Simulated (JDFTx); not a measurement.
System: ScAu2(101) (I4/mmm bulk; lattice of mp-1018148, not re-optimised at this level), 1x1 cell of 7 atoms in 7 planes (Sc outermost, slab composition Sc3Au4), area 16.77 Å² a face, 6.6 Å between the outermost planes in a cell 22.6 Å high; k mesh 6×6×1, Fermi width 0.01 Ha, no spin polarisation. Whether this polymorph is the ambient one wasn't checked. Neither spin polarisation nor a larger cell was tried.

Computed with a modified build of JDFTx: PBE, GBRV ultrasoft potentials, plane waves to 20/100 Ha. Vacuum. The outer atoms relax from bulk positions, keeping the cell's symmetry; the lattice is not PBE's own optimum in this code, and that strain can shift the moves by a few hundredths of an ångström. Input:

```
lattice \
  6.6975484336 -3.3487742168 0.0000000000 \
  0.0000000000 8.9436760361 0.0000000000 \
  0.0000000000 0.0000000000 42.7078104165
coords-type Lattice
ion Au 0.3340485800 0.6680971600 -0.0964258640 0
ion Au 0.0535637390 0.1071274790 -0.0489887190 0
ion Au 0.4742458690 0.9484917380 0.0489887190 0
ion Au 0.1937610280 0.3875220570 0.0964258640 0
ion Sc 0.6237075150 0.2474150300 -0.1454145830 1
ion Sc 0.7639048040 0.5278096080 0.0000000000 0
ion Sc 0.9041020930 0.8082041860 0.1454145830 1
ion-species pseudo/au_pbe_v1.upf
ion-species pseudo/sc_pbe_v1.upf
elec-cutoff 20 100
elec-ex-corr gga-PBE
coulomb-interaction Slab 001
coulomb-truncation-embed 0 0 0
kpoint-folding 6 6 1
elec-smearing Fermi 0.01
lcao-params 10
elec-n-bands 52
electronic-scf nIterations 100 energyDiffThreshold 1e-07
ionic-minimize nIterations 10 energyDiffThreshold 1e-5 knormThreshold 4e-4
dump-name vac.$VAR
dump End State Ecomponents EigStats BandEigs Forces ElecDensity IonicPositions Fillings Kpoints Dtot
```

Question: How far do the free atoms of the upper face move along the normal, and how much energy is released?

Answer: Sc (atom 7) -0.17 Å (positive: outward). The free energy falls by 0.124 eV per cell, 59 mJ/m².
